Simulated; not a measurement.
How a calculation on TiAl (P1, 2 atoms in the cell) responds to its settings

```yaml
crystal:
  lattice:
    - [1.43755, 0.82997, 4.59305]
    - [-1.43755, 0.82997, 4.59305]
    - [0.00000, -1.65993, 4.59305]
  atoms:
    - { symbol: Al, position: [0.95905, 0.00193, 0.02938] }
    - { symbol: Ti, position: [0.54095, 0.49807, 0.47062] }
```

Base run A: PBE, self-consistent single point.

Its settings: kpoints.mp_grid.grid = 14 14 14; hamiltonian.xc = pbe; hamiltonian.pseudopotentials = {kind: paw} (the program's default PAW files); scf.occupations.method = fermi_dirac; scf.occupations.width = 0.1 eV.

The starting cell was generated: these elements placed on a structure prototype, without a prior relaxation; it need not be a known phase or ordering of this composition. Its atoms were displaced at random. Spin polarisation is off. In the base run, with a pressure of about 3 GPa the cell is away from its equilibrium volume at this level. The program's pressure includes its estimate of the finite-basis (Pulay) stress.

ΔF is the free energy per atom less that of run A. 

```json
[
 {"run": "A", "scf.occupations.width": "0.1 eV", "ΔF (meV/atom)": "0.00", "pressure (GPa)": "3.44", "largest force (eV/Å)": "0.784", "TS (meV/atom)": "37.0"},
 {"run": "B", "scf.occupations.width": "0.002 eV", "ΔF (meV/atom)": "18.4", "pressure (GPa)": "3.24", "largest force (eV/Å)": "0.785", "TS (meV/atom)": "0.0"},
 {"run": "C", "scf.occupations.width": "0.01 eV", "ΔF (meV/atom)": "18.2", "pressure (GPa)": "3.24", "largest force (eV/Å)": "0.785", "TS (meV/atom)": "0.3"},
 {"run": "D", "scf.occupations.width": "0.025 eV", "ΔF (meV/atom)": "17.4", "pressure (GPa)": "3.26", "largest force (eV/Å)": "0.785", "TS (meV/atom)": "2.2"},
 {"run": "E", "scf.occupations.width": "0.05 eV", "ΔF (meV/atom)": "13.9", "pressure (GPa)": "3.31", "largest force (eV/Å)": "0.786", "TS (meV/atom)": "9.3"},
 {"run": "F", "scf.occupations.width": "0.15 eV", "ΔF (meV/atom)": "-22.7", "pressure (GPa)": "3.63", "largest force (eV/Å)": "0.782", "TS (meV/atom)": "80.7"},
 {"run": "G", "scf.occupations.width": "0.2 eV", "ΔF (meV/atom)": "-53.6", "pressure (GPa)": "3.87", "largest force (eV/Å)": "0.780", "TS (meV/atom)": "138.6"},
 {"run": "H", "scf.occupations.width": "0.3 eV", "ΔF (meV/atom)": "-137.6", "pressure (GPa)": "4.50", "largest force (eV/Å)": "0.781", "TS (meV/atom)": "295.9"},
 {"run": "I", "scf.occupations.width": "0.5 eV", "ΔF (meV/atom)": "-391.3", "pressure (GPa)": "6.43", "largest force (eV/Å)": "0.788", "TS (meV/atom)": "771.6"},
 {"run": "J", "scf.occupations.width": "0.8 eV", "ΔF (meV/atom)": "-966.9", "pressure (GPa)": "10.45", "largest force (eV/Å)": "0.795", "TS (meV/atom)": "1815.2"}
]
```

Run G against A: The free energy goes down by 53.6 meV/atom, the pressure goes from 3.44 to 3.87 GPa and the largest force hardly changes (0.784 to 0.780 eV/Å).

Run E against A: The free energy goes up by 13.9 meV/atom, the pressure goes from 3.44 to 3.31 GPa and the largest force moves little (0.784 to 0.786 eV/Å).

Run F against A: The free energy drops by 22.7 meV/atom, the pressure goes from 3.44 to 3.63 GPa and the largest force moves little (0.784 to 0.782 eV/Å).

Keys are those of the program.
